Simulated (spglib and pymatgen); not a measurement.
# Zr₅Sn₃N structure problem

This cell was written in a non-standard basis with a shifted origin.

```xyz
18
Lattice="12.6800 -7.3208 -5.7776 -12.6800 7.3208 0.0000 -4.2267 7.3208 0.0000" Properties=species:S:1:pos:R:3 pbc="T T T"
N     -0.2746     3.7003    -2.4516
N     -0.2746     3.7003    -5.3404
Sn   -10.4415     6.6683    -1.0072
Sn     5.6656    -0.6526    -3.8960
Sn    -5.3009     3.7003    -1.0072
Sn    -6.2148     8.0532    -1.0072
Sn    -3.7017     3.7003    -3.8960
Sn     1.4389     0.7324    -3.8960
Zr    -7.7945     5.3172    -1.0072
Zr     8.1787    -1.1802    -5.3404
Zr    -1.2081     5.3172    -3.8960
Zr    -4.5014     6.1406    -2.4516
Zr    -2.1416     3.7003    -1.0072
Zr     3.9520     1.2601    -5.3404
Zr    -1.2081     2.0834    -3.8960
Zr    -8.7280     8.5809    -2.4516
Zr   -12.0212     9.4043    -1.0072
Zr     1.5924     3.7003    -3.8960
```

Q: What is the symmetry of this crystal? Give space group, standard cell and sites.

A: Hexagonal, point group 6/mmm, Pearson symbol hP18; the primitive cell holds 18 atoms. Sites, in one of the equivalent choices of origin:

Space group P6₃/mcm (No. 193); a = b = 8.453 Å, c = 5.778 Å, α = β = 90.00°, γ = 120.00°

```tsv
atom	site	symmetry	x	y	z
Zr	4d	3.2	0.3333	0.6667	0.0000
Zr	6g	m2m	0.2209	0.2209	0.2500
Sn	6g	m2m	0.5946	0.5946	0.2500
N	2b	-3.m	0.0000	0.0000	0.0000
```

Structure: Materials Project mp-1189871, relaxed with DFT. Worked out with spglib and pymatgen to 0.01 Å.
